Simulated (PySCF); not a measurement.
Gas-phase reaction: SnHCl3 + Sn(OH)2 = SnH2Cl2 + HCl + SnO2

Method: PySCF energies (xtb for GFN2) plus ideal-gas RRHO corrections (1 bar). † marks an energy on the PBE0/def2-TZVP geometry and frequencies; other levels use their own. All species are closed-shell singlets. Sn: scalar-relativistic def2 core potential, no spin-orbit coupling. SnHCl3, Sn(OH)2, SnH2Cl2, SnO2: computed as isolated molecules; such fragments, hydroxides, amides, oligomers or adducts are transient or little studied in the gas.

PBE0/def2-SVP† gives ΔH°(298 K) = 528 kJ.

Q: What do LDA/def2-TZVP†, ωB97X-V/def2-TZVP†, GFN2-xTB give?

A: LDA/def2-TZVP†: 486 kJ; ωB97X-V/def2-TZVP†: 506 kJ; GFN2-xTB: 496 kJ. For scale, ΔH°(298 K) is 528 kJ at this level, 516 kJ at ωB97M-V/def2-TZVP†, and runs from 431 to 579 kJ over the 18 levels computed.
